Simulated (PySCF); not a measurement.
Gas-phase reaction: SnH₃Cl + 2 HCl ⇌ SnHCl₃ + 4 H

Computed with PySCF and rigid-rotor harmonic-oscillator thermochemistry at 1 bar. † marks an energy on the PBE0/def2-TZVP geometry and frequencies. Open shells (unrestricted): H (multiplicity 2); the rest are closed-shell singlets. B3LYP is the form with VWN-RPA correlation. Sn: scalar-relativistic def2 core potential, no spin-orbit coupling. SnH₃Cl, SnHCl₃: computed as isolated molecules; such fragments, hydroxides, amides, oligomers or adducts are transient or little studied in the gas.

BLYP/def2-TZVP† gives ΔH°(298 K) = 729 kJ.

What do B3LYP/def2-TZVP†, PBE0/def2-SVP†, LDA/def2-TZVP† give?

B3LYP/def2-TZVP†: 739 kJ; PBE0/def2-SVP†: 686 kJ; LDA/def2-TZVP†: 774 kJ. For scale, ΔH°(298 K) is 729 kJ at this level, 718 kJ at ωB97M-V/def2-TZVP†, and runs from 526 to 881 kJ over the 18 levels computed.
